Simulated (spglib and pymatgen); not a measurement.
Er₅Si₃ in P6₃/mcm

Space group P6₃/mcm (No. 193); a = b = 8.322 Å, c = 6.274 Å, α = β = 90.00°, γ = 120.00°

```csv
atom,site,symmetry,x,y,z
Er,6g,m2m,0.2423,0.2423,0.7500
Er,4d,3.2,0.3333,0.6667,0.0000
Si,6g,m2m,0.3942,0.3942,0.2500
```

Problem. Generate every atomic position in the conventional cell.

Solution. 16 atoms, in fractional coordinates:

| atom | x | y | z |
|---|---|---|---|
| Er | 0.0000 | 0.2423 | 0.2500 |
| Er | 0.0000 | 0.7577 | 0.7500 |
| Er | 0.2423 | 0.0000 | 0.2500 |
| Er | 0.2423 | 0.2423 | 0.7500 |
| Er | 0.7577 | 0.0000 | 0.7500 |
| Er | 0.7577 | 0.7577 | 0.2500 |
| Er | 0.3333 | 0.6667 | 0.0000 |
| Er | 0.3333 | 0.6667 | 0.5000 |
| Er | 0.6667 | 0.3333 | 0.0000 |
| Er | 0.6667 | 0.3333 | 0.5000 |
| Si | 0.0000 | 0.3942 | 0.7500 |
| Si | 0.0000 | 0.6058 | 0.2500 |
| Si | 0.3942 | 0.0000 | 0.7500 |
| Si | 0.3942 | 0.3942 | 0.2500 |
| Si | 0.6058 | 0.0000 | 0.2500 |
| Si | 0.6058 | 0.6058 | 0.7500 |

The structure is the DFT-relaxed one (GGA, GGA+U or r2SCAN) of Materials Project entry mp-31167. (spglib and pymatgen; tolerance 0.01 Å.)
